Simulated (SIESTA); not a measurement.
Input and output of a self-consistent single point for NiSi2 (P1, 3 atoms in the cell) (SIESTA).

Level of theory: GGA PBE, numerical atomic orbitals DZP, PseudoDojo PBE standard norm-conserving potentials (rewritten from UPF to PSML) (SIESTA).

The change in words: atoms moved at random. Reference geometry:
```
NiSi2
1.0
    0.00000     2.73638     2.73638
    2.73638     0.00000     2.73638
    2.73638     2.73638     0.00000
Si Ni
2 1
Direct
  0.25000   0.25000   0.25000
  0.75000   0.75000   0.75000
  0.00000   0.00000   0.00000
```

Reference input (self-consistent single point, DFT, GGA PBE, numerical atomic orbitals DZP, PseudoDojo PBE standard norm-conserving potentials (rewritten from UPF to PSML)): XC.functional = GGA; XC.authors = PBE; potentials = PseudoDojo PBE standard; PAO.BasisSize = DZP; PAO.EnergyShift = 0.01 Ry; MeshCutoff = 350 Ry; kgrid.MonkhorstPack = 14 14 14; OccupationFunction = FD; ElectronicTemperature = 0.05 eV; MaxSCFIterations = 150; SCF.Mixer.Method = Broyden; SCF.Mixer.Weight = 0.25. This run's input differs from it in these lines:

```diff
@@ -18,5 +18,5 @@
 %block AtomicCoordinatesAndAtomicSpecies
-     0.250000000    0.250000000    0.250000000  1
-     0.750000000    0.750000000    0.750000000  1
-     0.000000000    0.000000000    0.000000000  2
+     0.258097000    0.253857000    0.250225000  1
+     0.751770000    0.747381000    0.747110000  1
+    -0.009867000   -0.001237000    0.002665000  2
 %endblock AtomicCoordinatesAndAtomicSpecies
```

Output (repeated stretches shortened):

```
        iscf     Eharris(eV)        E_KS(eV)     FreeEng(eV)     dDmax    Ef(eV) dHmax(eV)
   scf:    1    -4693.621547    -4765.081034    -4765.085373  1.605787 -2.181322 38.412982
   scf:    2    -4728.112230    -4782.536424    -4782.542482  0.589371 -4.593953 25.703218
   scf:    3    -4800.989326    -4794.563642    -4794.569895  0.228514 -3.965795  6.594844
   scf:    4    -4795.285725    -4795.559049    -4795.566254  0.067201 -3.560425  1.768977
   scf:    5    -4795.612101    -4795.615188    -4795.621694  0.057398 -3.679242  0.311415
   [... 5 lines left out ...]
   scf:   11    -4795.617319    -4795.617318    -4795.623935  0.000030 -3.662512  0.000980
   scf:   12    -4795.617319    -4795.617318    -4795.623935  0.000017 -3.662518  0.000659
   scf:   13    -4795.617319    -4795.617318    -4795.623935  0.000010 -3.662522  0.000472
   scf:   14    -4795.617319    -4795.617319    -4795.623935  0.000007 -3.662526  0.000342
SCF Convergence by DM+H criterion
max |DM_out - DM_in|         :     0.0000072377
max |H_out - H_in|      (eV) :     0.0003424511
SCF cycle converged after 14 iterations

Using DM_out to compute the final energy and forces

siesta: E_KS(eV) =            -4795.6173

siesta: E_KS - E_eggbox =     -4795.6173

siesta: Atomic forces (eV/Ang):
     1   -0.066067   -0.260174   -0.390341
     2    0.165742    0.012526   -0.013263
     3   -0.089204    0.255686    0.410956
   Tot    0.010471    0.008037    0.007351
   Max    0.410956
   Res    0.234389    sqrt( Sum f_i^2 / 3N )
   Max    0.410956    constrained

Stress tensor Voigt[x,y,z,yz,xz,xy] (kbar):       30.62       31.10       31.61        4.20        6.39        9.09
(Free)E + p*V (eV/cell)    -4796.4197
Target enthalpy (eV/cell)    -4795.6239

   [... lines left out ...]
siesta: FreeEng =     -4795.623935
   [... lines left out ...]
siesta:     0.019113    0.005673    0.003989
siesta:     0.005673    0.019414    0.002619
siesta:     0.003989    0.002619    0.019733

siesta: Cell volume =         40.978708 Ang**3

siesta: Pressure (static):
siesta:                Solid            Molecule  Units
siesta:          -0.00021151         -0.00017694  Ry/Bohr**3
siesta:          -0.01941956         -0.01624610  eV/Ang**3
siesta:         -31.11357003        -26.02912789  kBar
```

The run converged in 14 iterations. Against the reference run the free energy goes up by 6.8 meV/atom, the pressure goes from -3.48 to -3.11 GPa and the largest force goes from 0.001 to 0.492 eV/Å.

The starting cell has typed, rounded lattice constants, without a prior relaxation at this level. Its lattice was rescaled by a random factor within 2.5 % of one. For this run, on top of that: atoms moved at random. Spin polarisation is off. Values carry the incompleteness of an atom-centred basis. With a pressure of about -3 GPa the cell is away from its equilibrium volume at this level.

Cost on one core of a shared machine: roughly 2 min.
